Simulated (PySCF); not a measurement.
Gas-phase reaction: IF5 + BrF ⇌ IBr + 6 F

Energies from PySCF (xtb for GFN2), thermal terms from the rigid-rotor harmonic-oscillator model, ideal gas at 1 bar. † marks an energy on the PBE0/def2-TZVP geometry and frequencies; other levels use their own. MP2 and CCSD(T) freeze the core. Open shells (unrestricted): F (multiplicity 2); the rest are closed-shell singlets. GFN2 has no spin-polarisation term. Spin-orbit splitting is ignored; it lowers the true energy and changes the entropy of F. I: scalar-relativistic def2 core potential, no spin-orbit coupling. Br: all electrons, no relativistic terms. MP2 isn't extrapolated to the basis-set limit. CCSD(T) isn't extrapolated to the basis-set limit.

```json
[
 {"level": "BLYP/def2-TZVP†", "ΔH°(298 K), kJ": "1492"},
 {"level": "CCSD(T)/def2-TZVPP†", "ΔH°(298 K), kJ": "…"},
 {"level": "GFN2-xTB", "ΔH°(298 K), kJ": "1256"},
 {"level": "HF/def2-TZVP†", "ΔH°(298 K), kJ": "…"},
 {"level": "MP2/def2-SVP†", "ΔH°(298 K), kJ": "1174"},
 {"level": "MP2/def2-TZVPP†", "ΔH°(298 K), kJ": "…"},
 {"level": "PBE/def2-SVP", "ΔH°(298 K), kJ": "1499"},
 {"level": "PBE0/def2-QZVP†", "ΔH°(298 K), kJ": "1408"},
 {"level": "PBE0/def2-SVP†", "ΔH°(298 K), kJ": "1210"},
 {"level": "r2SCAN/def2-TZVP†", "ΔH°(298 K), kJ": "…"},
 {"level": "ωB97M-V/def2-TZVP†", "ΔH°(298 K), kJ": "1394"}
]
```

Question: What belongs in the gaps?

Answer: 
- CCSD(T)/def2-TZVPP†, ΔH°(298 K), kJ: 1293
- HF/def2-TZVP†, ΔH°(298 K), kJ: 411
- MP2/def2-TZVPP†, ΔH°(298 K), kJ: 1441
- r2SCAN/def2-TZVP†, ΔH°(298 K), kJ: 1454
